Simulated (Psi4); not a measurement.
C3H12BN, charge +1, doublet, geometry from GFN2-xTB (a state made from the parent by changing its charge; the spin is typed, not shown lowest); R2SCAN/STO-3G in Psi4.

Input for Psi4:
```
memory 2 GB

molecule mol {
1 2
B     0.700046    0.994396    1.023372
H     1.867004    1.183488    0.766356
H     0.552262    2.151384    0.701885
H     0.469515    0.719895    2.139140
C     0.314661    0.355197   -1.387441
N     0.011229    0.016345    0.014878
C    -1.450516    0.072086    0.209290
C     0.476756   -1.358569    0.279683
H    -0.176833   -0.344112   -2.064374
H     1.387108    0.308398   -1.567260
H    -0.034168    1.359378   -1.621105
H    -1.707343   -0.207634    1.228763
H    -1.950147   -0.613205   -0.476621
H    -1.819622    1.079020    0.022969
H    -0.001033   -2.058848   -0.406697
H     1.555176   -1.425725    0.147731
H     0.233843   -1.650718    1.299016
}

set {
  basis sto-3g
  reference uks
  diis_max_vecs 3
}

energy('r2scan')
print_variables()
```

### Question
What does Psi4 print? Leave out banner, timings and long lists.

### Answer

```
   => Loading Basis Set <=

    Name: STO-3G
    Role: ORBITAL
    Keyword: BASIS

         ---------------------------------------------------------
                                   SCF
               by Justin Turney, Rob Parrish, Andy Simmonett
                          and Daniel G. A. Smith
                              UKS Reference
         ---------------------------------------------------------

  ==> Geometry <==

    Molecular point group: c1
    Full point group: C1

    Geometry (in Angstrom), charge = 1, multiplicity = 2:

       Center              X                  Y                   Z               Mass
    ------------   -----------------  -----------------  -----------------  -----------------
         B            0.695480386089     0.987470448432     1.011547184173    11.009305360000
         H            1.862438386089     1.176562448432     0.754531184173     1.007825032230
         H            0.547696386089     2.144458448432     0.690060184173     1.007825032230
         H            0.464949386089     0.712969448432     2.127315184173     1.007825032230
         C            0.310095386089     0.348271448432    -1.399265815827    12.000000000000
         N            0.006663386089     0.009419448432     0.003053184173    14.003074004430
         C           -1.455081613911     0.065160448432     0.197465184173    12.000000000000
         C            0.472190386089    -1.365494551568     0.267858184173    12.000000000000
         H           -0.181398613911    -0.351037551568    -2.076198815827     1.007825032230
         H            1.382542386089     0.301472448432    -1.579084815827     1.007825032230
         H           -0.038733613911     1.352452448432    -1.632929815827     1.007825032230
         H           -1.711908613911    -0.214559551568     1.216938184173     1.007825032230
         H           -1.954712613911    -0.620130551568    -0.488445815827     1.007825032230
         H           -1.824187613911     1.072094448432     0.011144184173     1.007825032230
         H           -0.005598613911    -2.065773551568    -0.418521815827     1.007825032230
         H            1.550610386089    -1.432650551568     0.135906184173     1.007825032230
         H            0.229277386089    -1.657643551568     1.287191184173     1.007825032230

  Running in c1 symmetry.

  Rotational constants: A =      0.15993  B =      0.15479  C =      0.15378 [cm^-1]
  Rotational constants: A =   4794.50913  B =   4640.36073  C =   4610.12413 [MHz]
  Nuclear repulsion =  203.324788158919773

  Charge       = 1
  Multiplicity = 2
  Electrons    = 41
  Nalpha       = 21
  Nbeta        = 20

  ==> Algorithm <==

  SCF Algorithm Type is DF.
  DIIS enabled.
  MOM disabled.
  Fractional occupation disabled.
  Guess Type is SAD.
  Energy threshold   = 1.00e-06
  Density threshold  = 1.00e-06
  Integral threshold = 1.00e-12

  ==> Primary Basis <==

  Basis Set: STO-3G
    Blend: STO-3G
    Number of shells: 27
    Number of basis functions: 37
    Number of Cartesian functions: 37
    Spherical Harmonics?: true
    Max angular momentum: 1

  ==> DFT Potential <==

   => LibXC <=

    Version 7.1.2
    S. Lehtola, C. Steigemann, M. J. T. Oliveira, and M. A. L. Marques,  SoftwareX 7, 1–5 (2018) (10.1016/j.softx.2017.11.002)

   => Composite Functional: R2SCAN <=

    r2SCAN Meta-GGA XC Functional  (0.1021/acs.jpclett.0c02405)
    J. W. Furness, A. D. Kaplan, J. Ning, J. P. Perdew, J. Sun  J. Phys. Chem. Lett.  11, 8208–8215, 2020

    Deriv               =              1
    GGA                 =           TRUE
    Meta                =           TRUE

    Exchange Hybrid     =          FALSE
    MP2 Hybrid          =          FALSE

   => Exchange Functionals <=

    1.0000   XC_MGGA_X_R2SCAN

   => Correlation Functionals <=

    1.0000   XC_MGGA_C_R2SCAN

   => LibXC Density Thresholds  <==

    XC_MGGA_C_R2SCAN:  1.00E-15
    XC_MGGA_X_R2SCAN:  1.00E-11

   => Molecular Quadrature <=

    Radial Scheme          =       TREUTLER
    Pruning Scheme         =           NONE
    Nuclear Scheme         =       TREUTLER

    Blocking Scheme        =         OCTREE
    BS radius alpha        =              1
    Pruning alpha          =              1
    Radial Points          =             75
    Spherical Points       =            302
    Total Points           =         356668
    Total Blocks           =           2692
    Max Points             =            256
    Max Functions          =             37
    Weights Tolerance      =       1.00E-15

   => Loading Basis Set <=

    Name: (STO-3G AUX)
    Role: JKFIT
    Keyword: DF_BASIS_SCF

  ==> Integral Setup <==

  SCF_SUBTYPE=INCORE selected. In-core MEM_DF algorithm will be used.
  Using in-core AOs.

  ==> MemDFJK: Density-Fitted J/K Matrices <==

    J tasked:                   Yes
    K tasked:                    No
    wK tasked:                   No
    Algorithm:                 Core
    Schwarz Cutoff:           1E-12
    Mask sparsity (%):       0.8766
    Fitting Condition:        1E-10

   => Auxiliary Basis Set <=

  Basis Set: (STO-3G AUX)
    Blend: DEF2-UNIVERSAL-JKFIT
    Number of shells: 197
    Number of basis functions: 593
    Number of Cartesian functions: 689
    Spherical Harmonics?: true
    Max angular momentum: 4

  Minimum eigenvalue in the overlap matrix is 2.1271911446E-01.
  Reciprocal condition number of the overlap matrix is 7.8999009315E-02.
    Using symmetric orthogonalization.

  ==> Pre-Iterations <==

  SCF Guess: Superposition of Atomic Densities via on-the-fly atomic UHF (no occupation information).

   -------------------------
    Irrep   Nso     Nmo
   -------------------------
     A         37      37
   -------------------------
    Total      37      37
   -------------------------

  ==> Iterations <==

                           Total Energy        Delta E     RMS |[F,P]|

   @DF-UKS iter SAD:  -195.63250816594467   -1.95633e+02   0.00000e+00
   @DF-UKS iter   1:  -198.22987015128561   -2.59736e+00   8.84568e-03 DIIS/ADIIS
   @DF-UKS iter   2:  -198.21771952168399    1.21506e-02   9.95561e-03 DIIS/ADIIS
   @DF-UKS iter   3:  -198.29599136610440   -7.82718e-02   1.04711e-03 DIIS/ADIIS
   @DF-UKS iter   4:  -198.29683566544901   -8.44299e-04   2.43166e-04 DIIS/ADIIS
   @DF-UKS iter   5:  -198.29688569402245   -5.00286e-05   6.46192e-05 DIIS
   @DF-UKS iter   6:  -198.29688984251459   -4.14849e-06   2.07573e-05 DIIS
   @DF-UKS iter   7:  -198.29689039436178   -5.51847e-07   7.14236e-06 DIIS
   @DF-UKS iter   8:  -198.29689043216754   -3.78058e-08   5.66541e-06 DIIS
   @DF-UKS iter   9:  -198.29689045518876   -2.30212e-08   1.99187e-06 DIIS
   @DF-UKS iter  10:  -198.29689045862378   -3.43502e-09   5.98800e-07 DIIS
  Energy and wave function converged.

  ==> Post-Iterations <==

   Electrons on quadrature grid:
      Nalpha   =   20.9999876451 ; deviation = -1.235e-05
      Nbeta    =   19.9999830053 ; deviation = -1.699e-05
      Ntotal   =   40.9999706504 ; deviation = -2.935e-05

   @Spin Contamination Metric:   3.502482846E-03
   @S^2 Expected:                7.500000000E-01
   @S^2 Observed:                7.535024828E-01
   @S   Expected:                5.000000000E-01
   @S   Observed:                5.000000000E-01

    Orbital Energies [Eh]
    ---------------------

    Alpha Occupied:

[...]
    Alpha Virtual:

[...]
      37A      0.300070

    Beta Occupied:

[...]
    Beta Virtual:

[...]
    Final Occupation by Irrep:
              A
    DOCC [    20 ]
    SOCC [     1 ]
    NA   [    21 ]
    NB   [    20 ]

  @DF-UKS Final Energy:  -198.29689045862378

   => Energetics <=

    Nuclear Repulsion Energy =            203.3247881589197732
    One-Electron Energy =                -659.0726874199731355
    Two-Electron Energy =                 288.7213674493086160
    DFT Exchange-Correlation Energy =     -31.2703586468790355
    Empirical Dispersion Energy =           0.0000000000000000
    VV10 Nonlocal Energy =                  0.0000000000000000
    Total Energy =                       -198.2968904586237784

  UHF NO Occupations:
  HONO-2 :   19  A 1.9997529
  HONO-1 :   20  A 1.9985499
  HONO-0 :   21  A 1.0000000
  LUNO+0 :   22  A 0.0014501
  LUNO+1 :   23  A 0.0002471
  LUNO+2 :   24  A 0.0000337
  LUNO+3 :   25  A 0.0000166

Computation Completed

Properties will be evaluated at   0.000000,   0.000000,   0.000000 [a0]

Properties computed using the SCF density matrix

 Multipole Moments:

 ------------------------------------------------------------------------------------
     Multipole            Electronic (a.u.)      Nuclear  (a.u.)        Total (a.u.)
 ------------------------------------------------------------------------------------

 L = 1.  Multiply by 2.5417464519 to convert [e a0] to [Debye]
 Dipole X            :          0.6401058           -0.3623640            0.2777418
 Dipole Y            :          0.9134329           -0.5496706            0.3637622
 Dipole Z            :          0.8161837           -0.9385160           -0.1223323
 Magnitude           :                                                    0.4737390

 ------------------------------------------------------------------------------------

  Variable Map:
  ----------------------------------------------------------------------------
[...]
  Array Variable Map:
  ----------------------------------------------------------------------------
[...]
[...]
```
